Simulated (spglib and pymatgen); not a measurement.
```
Ca2Ta2O7
1.0
    0.00000     5.22440     5.22440
    5.22440     0.00000     5.22440
    5.22440     5.22440     0.00000
Ca Ta O
4 4 14
Cartesian
  3.91830   3.91830   1.30610
  3.91830   1.30610   3.91830
  1.30610   1.30610   1.30610
  1.30610   3.91830   3.91830
  3.91830   3.91830   6.53050
  3.91830   6.53050   3.91830
  6.53050   6.53050   6.53050
  6.53050   3.91830   3.91830
  5.22440   3.21374   5.22440
  9.84726   7.83660   7.83660
  5.22440   7.23506   5.22440
  5.82594   7.83660   7.83660
  5.22440   5.22440   3.21374
  7.83660   9.84726   7.83660
  5.22440   5.22440   7.23506
  7.83660   5.82594   7.83660
  3.21374   5.22440   5.22440
  7.83660   7.83660   9.84726
  7.23506   5.22440   5.22440
  7.83660   7.83660   5.82594
  0.00000   0.00000   0.00000
  2.61220   2.61220   2.61220
```

Q: Give the reciprocal lattice vectors (with 2π) and the volume of the Brillouin zone.

A: rows in 1/Å:
```
-0.6013   0.6013   0.6013
 0.6013  -0.6013   0.6013
 0.6013   0.6013  -0.6013
```

Zone volume 0.8698 Å⁻³.

Q: How many irreducible k-points remain of a Γ-centred 7×7×7 mesh, with time reversal?

A: 20 of 343.

Q: Give a standard band path and its points in this reciprocal basis.

A: Several could match; the one computed here: the path of Hinuma et al. (seekpath, lattice type cF2): Γ–X, X–U, K–Γ, Γ–L, L–W, W–X.

```tsv
point	k1	k2	k3
Γ	0.0000	0.0000	0.0000
X	0.5000	0.0000	0.5000
U	0.6250	0.2500	0.6250
K	0.3750	0.3750	0.7500
L	0.5000	0.5000	0.5000
W	0.5000	0.2500	0.7500
```

The structure is the DFT-relaxed one (GGA, GGA+U or r2SCAN) of Materials Project entry mp-14026. Worked out with spglib and pymatgen to 0.01 Å.
